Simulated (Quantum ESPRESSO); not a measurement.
```yaml
crystal:
  lattice:
    - [4.29231, 0.00000, 0.00000]
    - [-2.14616, 3.71725, 0.00000]
    - [0.00000, 0.00000, 7.05545]
  atoms:
    - { symbol: Ca, position: [0.00000, 0.00000, 0.00000] }
    - { symbol: Cd, position: [0.33333, 0.66667, 0.63811] }
    - { symbol: Cd, position: [0.66667, 0.33333, 0.36189] }
    - { symbol: P, position: [0.66667, 0.33333, 0.75947] }
    - { symbol: P, position: [0.33333, 0.66667, 0.24053] }
```
The geometry is a computed Materials Project entry, not a measured one. It is Ca(CdP)2 in P-3m1; whether this form has been observed was not checked. Stability against distortions was not tested. Forces on the atoms reach 0.10 eV/Å at this level.

A lattice sum over point charges, one formal value an element (Ca +2, Cd +2, P -3), with no Sternheimer factor, costs far less than a self-consistent run. Taken along the main axis of each site's self-consistent tensor, it gives:

| site | V along that axis, point charges (a.u.) |
|---|---|
| Ca (atom 1) | 0.017 |
| Cd (atoms 2, 3) | 0.007 |

Task: How do the values of PBE PAW (JTH datasets; density from pw.x of a modified build of Quantum ESPRESSO, gradients reconstructed from it by a script) compare?

Result: 
| site | Vzz, PAW (a.u.) | PAW over point charges |
|---|---|---|
| Ca | 0.048 | 2.9 |
| Cd | 0.349 | 53 |
  Cores are frozen. Ca, Cd had no test against all-electron runs.
